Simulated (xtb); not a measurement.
2-methylbut-3-en-2-yl 2-methylprop-2-enoate (C9H14O2), SMILES C=CC(C)(C)OC(=O)C(=C)C. All values are semi-empirical tight-binding results from xtb (GFN2-xTB unless named), good for trends rather than for accurate numbers. Coordinates come from a GFN2-xTB optimisation. The values are those of a single conformer.

Computed properties:
```json
{
  "orbital_gap": "3.62 eV",
  "dipole_moment": "2.16 D",
  "zero_point_energy": "129.8 kcal/mol",
  "G − E(el) at 298.15 K (modified RRHO)": "105.2 kcal/mol",
  "static polarisability (D4 model)": "114.7 bohr³",
  "solvation energy, GFN2-xTB/ALPB(water)": "-5.0 kcal/mol",
  "solvation energy, GFN2-xTB/ALPB(chcl3)": "-11.7 kcal/mol"
}
```

Computed IR lines (harmonic; lines under 4 % of the strongest left out, lines within 3 cm⁻¹ merged):
ν (cm⁻¹): 772 (w), 914 (w), 1139 (vs), 1161 (w), 1252 (w), 1276 (w), 1738 (vs), 3033 (w), 3042 (w), 3049 (w), 3053 (w), 3056 (w), 3102 (w), 3141 (w) (against the strongest line: vs over 80 %, s over 45 %, m over 15 %, w over 4 %, vw less)
